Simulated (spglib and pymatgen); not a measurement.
# Ca₂(TlPb)₃ in Pmmm

```cif
data_Ca2Pb3Tl3
_chemical_formula_sum 'Ca2 Tl3 Pb3'
_space_group_name_H-M_alt 'Pmmm'
_space_group_IT_number 47
_space_group_name_Hall '-P 2 2'
_cell_length_a 4.84987
_cell_length_b 4.86557
_cell_length_c 9.82410
_cell_angle_alpha 90.000
_cell_angle_beta 90.000
_cell_angle_gamma 90.000
loop_
_atom_site_label
_atom_site_type_symbol
_atom_site_symmetry_multiplicity
_atom_site_Wyckoff_symbol
_atom_site_fract_x
_atom_site_fract_y
_atom_site_fract_z
_atom_site_occupancy
Ca1 Ca 2 q 0.00000 0.00000 0.25086 1
Tl1 Tl 1 d 0.50000 0.00000 0.50000 1
Tl2 Tl 1 e 0.00000 0.50000 0.00000 1
Tl3 Tl 1 g 0.00000 0.50000 0.50000 1
Pb1 Pb 2 t 0.50000 0.50000 0.25192 1
Pb2 Pb 1 b 0.50000 0.00000 0.00000 1
```

Q: How many optical modes are there at Γ, of which symmetry, and which show in IR and Raman spectra?

A: Point group mmm, 8 atoms in the primitive cell, 24 modes. Γ = 2Ag + 2B2g + 2B3g + 6B1u + 6B2u + 6B3u. Acoustic: B1u + B2u + B3u. IR active: 5B1u + 5B2u + 5B3u. Raman active: 2Ag + 2B2g + 2B3g. Silent: none. (Labels as in phonopy's character tables, standard setting.)

Coordinates from mp-1227788 of the Materials Project (computed, not measured). By spglib and pymatgen, symprec 0.01 Å.
